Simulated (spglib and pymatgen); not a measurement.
Space group P-1 (No. 2); a = 5.078 Å, b = 8.604 Å, c = 8.995 Å, α = 100.74°, β = 103.80°, γ = 94.62°

```csv
atom,site,symmetry,x,y,z
Li,2i,1,0.3558,0.8673,0.0100
Li,2i,1,0.3150,0.5700,0.4283
H,2i,1,0.4040,0.1756,0.7024
H,2i,1,0.3636,0.0978,0.3493
H,2i,1,0.0026,0.5435,0.8291
H,2i,1,0.1542,0.6247,0.1731
H,2i,1,0.6912,0.2954,0.2565
H,2i,1,0.4968,0.3885,0.1522
P,2i,1,0.1001,0.2304,0.4912
P,2i,1,0.0342,0.0731,0.7675
N,2i,1,0.1624,0.0909,0.3501
N,2i,1,0.1963,0.1691,0.6617
O,2i,1,0.2931,0.3792,0.5084
O,2i,1,0.7963,0.2419,0.4521
O,2i,1,0.1673,0.8274,0.1701
O,2i,1,0.2656,0.0298,0.8872
O,2i,1,0.1808,0.5182,0.1993
O,2i,1,0.6523,0.3271,0.1536
```

Question: List all atoms of the conventional cell.

Answer: 36 atoms, in fractional coordinates:

| atom | x | y | z |
|---|---|---|---|
| Li | 0.3558 | 0.8673 | 0.0100 |
| Li | 0.6442 | 0.1327 | 0.9900 |
| Li | 0.3150 | 0.5700 | 0.4283 |
| Li | 0.6850 | 0.4300 | 0.5717 |
| H | 0.4040 | 0.1756 | 0.7024 |
| H | 0.5960 | 0.8244 | 0.2976 |
| H | 0.3636 | 0.0978 | 0.3493 |
| H | 0.6364 | 0.9022 | 0.6507 |
| H | 0.0026 | 0.5435 | 0.8291 |
| H | 0.9974 | 0.4565 | 0.1709 |
| H | 0.1542 | 0.6247 | 0.1731 |
| H | 0.8458 | 0.3753 | 0.8269 |
| H | 0.3088 | 0.7046 | 0.7435 |
| H | 0.6912 | 0.2954 | 0.2565 |
| H | 0.4968 | 0.3885 | 0.1522 |
| H | 0.5032 | 0.6115 | 0.8478 |
| P | 0.1001 | 0.2304 | 0.4912 |
| P | 0.8999 | 0.7696 | 0.5088 |
| P | 0.0342 | 0.0731 | 0.7675 |
| P | 0.9658 | 0.9269 | 0.2325 |
| N | 0.1624 | 0.0909 | 0.3501 |
| N | 0.8376 | 0.9091 | 0.6499 |
| N | 0.1963 | 0.1691 | 0.6617 |
| N | 0.8037 | 0.8309 | 0.3383 |
| O | 0.2931 | 0.3792 | 0.5084 |
| O | 0.7069 | 0.6208 | 0.4916 |
| O | 0.2037 | 0.7581 | 0.5479 |
| O | 0.7963 | 0.2419 | 0.4521 |
| O | 0.1673 | 0.8274 | 0.1701 |
| O | 0.8327 | 0.1726 | 0.8299 |
| O | 0.2656 | 0.0298 | 0.8872 |
| O | 0.7344 | 0.9702 | 0.1128 |
| O | 0.1808 | 0.5182 | 0.1993 |
| O | 0.8192 | 0.4818 | 0.8007 |
| O | 0.3477 | 0.6729 | 0.8464 |
| O | 0.6523 | 0.3271 | 0.1536 |

Structure: Materials Project mp-1203183, relaxed with DFT. (spglib and pymatgen; tolerance 0.01 Å.)
